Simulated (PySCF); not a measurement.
Zn(Cl)(GeH3) (ClGeH₃Zn), SMILES [Zn]([GeH3])[Cl]. Heavy atoms are numbered as in [Zn:1]([Cl:2])[GeH3:3]. Hydrogens are named by the atom that carries them.

Geometry: B3LYP-D3(BJ)/def2-SVP. The structure was generated by enumeration; whether it is a known compound was not checked.

The numbers are results of PBE/pcSseg-1 (PySCF), not measurements.

GIAO shieldings, no solvent; atoms alike by connectivity are averaged. δ = σ(ref) − σ: ³⁵Cl against HCl (σ = 936.5 ppm); ⁷³Ge against GeH4 (σ = 1614.4 ppm); ¹H against TMS (σ = 31.49 ppm), references at their B3LYP-D3(BJ)/def2-TZVP geometries, non-relativistic (without spin–orbit terms, shifts of atoms bonded to Cl or Br come out too high).

```
atoms       nucleus  count     δ (ppm)
----------  -------  -----  ----------
Cl2            ³⁵Cl      1        51.3
Ge3 (GeH3)     ⁷³Ge      1       -68.2
H on Ge3         ¹H      3  (withheld)
```

**Question.** What belongs in the gaps? (An estimate is asked for; the answer gives what the named calculation found.)

**Answer.** 
- H on Ge3, δ (ppm): 3.80
